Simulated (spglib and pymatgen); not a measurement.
Space group P6/mmm (No. 191); a = b = 5.5264 Å, c = 3.6590 Å, α = β = 90.00°, γ = 120.00°

```tsv
atom	site	symmetry	x	y	z
Ce	1a	6/mmm	0.0000	0.0000	0.0000
Si	2c	-6m2	0.3333	0.6667	0.0000
Ir	3g	mmm	0.5000	0.5000	0.5000
```

### Question
Do the factor-group analysis of the Γ-point phonons.

### Answer
Point group 6/mmm, 6 atoms in the primitive cell, 18 modes. Γ = B1g + E2g + 3A2u + B1u + B2u + 4E1u + E2u. Acoustic: A2u + E1u. IR active: 2A2u + 3E1u. Raman active: E2g. Silent: B1g + B1u + B2u + E2u. (Labels as in phonopy's character tables, standard setting.)

The structure is the DFT-relaxed one (GGA, GGA+U or r2SCAN) of Materials Project entry mp-571044. Analysis: spglib and pymatgen, 0.01 Å.
